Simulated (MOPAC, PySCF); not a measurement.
C$_{2}$H$_{5}$B, SMILES `C=BC`, neutral singlet in the gas phase. 

Cartesian coordinates (Å):
```xyz
8

C      1.6256    -0.0302    -0.1055
B      0.2479     0.0222    -0.0770
C     -1.2774     0.0421    -0.0691
H      2.2506     0.7615     0.2931
H      2.1676    -0.8689    -0.5294
H     -1.6129    -0.8804    -0.5600
H     -1.6974     0.8733    -0.6396
H     -1.7043     0.0409     0.9359
```
Charge 0, spin multiplicity 1.

All levels are single points at this geometry (B3LYP-D3(BJ)/def2-TZVP); Pople sets use spherical d functions. Orbital energies aren't observables, and empty levels follow the basis.

| level | HOMO (eV) | LUMO (eV) | gap (eV) | dipole (D) | vertical IE, Delta-SCF (eV) |
|---|---|---|---|---|---|
| B3LYP-D3(BJ)/def2-TZVP in PySCF | -5.97 | -0.91 | 5.06 | 1.72 | – |
| B3LYP/3-21G in PySCF | -5.62 | -0.50 | 5.11 | 1.42 | – |
| B3LYP/6-311+G** in PySCF | -5.98 | -0.93 | 5.05 | 1.74 | – |
| PBE/6-31G* in PySCF | -4.59 | -1.28 | 3.31 | 1.46 | 8.30 |
| SVWN5/6-31G* in PySCF | -4.68 | -1.46 | 3.22 | 1.48 | 8.54 |
| HF/3-21G in PySCF | -8.40 | 3.52 | 11.93 | 1.62 | – |
| HF/6-31G* in PySCF | -8.33 | 3.64 | 11.96 | 1.66 | 7.00 |
| PM3 in MOPAC | -9.68 | 0.83 | 10.51 | 0.83 | – |
| PM6 in MOPAC | -8.36 | 0.80 | 9.16 | 2.32 | – |
